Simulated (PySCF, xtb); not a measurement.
H4Si2. Atoms are numbered in the order given.

```xyz
6

Si    -1.0746    -0.0597     0.0000
Si     1.0746     0.0597     0.0000
H     -1.8298     0.2454    -1.2330
H     -1.8298     0.2454     1.2330
H      1.8298    -0.2454     1.2330
H      1.8298    -0.2454    -1.2330
```
Charge 0, spin multiplicity 1.

Coordinates come from a TPSSh-D3(BJ)/def2-TZVP optimisation.

Level of theory: PySCF with C-PCM-PBE0/def2-SVP.

The values are the electrostatic part of the solvation free energy, E(continuum) − E(gas) at the gas-phase geometry, in a cavity of scaled van der Waals radii (PySCF's table); cavitation and dispersion terms are not included. In vacuum the orbital gap is 4.09 eV. The dipole moment in vacuum is 0.00 D.

Problem. Estimate the values in water (ε = 78.36), ethylethanoate (ε = 5.99), chlorobenzene (ε = 5.70). (The exact figures need the calculation; the answer reports its results.)

Solution. 
```tsv
solvent	ε	ΔG(elec) (kcal/mol)	dipole (D)	gap (eV)
water	78.36	-0.6	0.00	4.13
ethylethanoate	5.99	-0.5	0.00	4.12
chlorobenzene	5.70	-0.5	0.00	4.12
```

For comparison, GFN2-xTB/ALPB(water) (xtb, at the GFN2-xTB geometry, all terms of that model) gives 1.9 kcal/mol.
